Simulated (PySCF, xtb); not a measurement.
C2HO3, SMILES O=[C]C(=O)O, multiplicity 2.

Geometry: ωB97X-D3(BJ)/def2-SVP. A frequency run showed that this geometry is not a minimum. The isomer is the one that the SMILES or the coordinates give; other isomers of the formula were not compared. The values are those of a single conformer.

Computed with IEF-PCM-PBE0/def2-SVP in PySCF 2.14.0.

The values are the electrostatic part of the solvation free energy, E(continuum) − E(gas) at the gas-phase geometry, in a cavity of scaled van der Waals radii (PySCF's table); cavitation and dispersion terms are not included. The dipole moment in vacuum is 1.72 D.

```csv
solvent,ε,ΔG(elec) (kcal/mol),dipole (D)
water,78.36,-5.8,2.10
ethylethanoate,5.99,-4.5,2.01
dimethylsulfoxide,46.83,-5.8,2.10
```

For comparison, GFN2-xTB/ALPB(water) (xtb, at the GFN2-xTB geometry, all terms of that model) gives -5.7 kcal/mol.
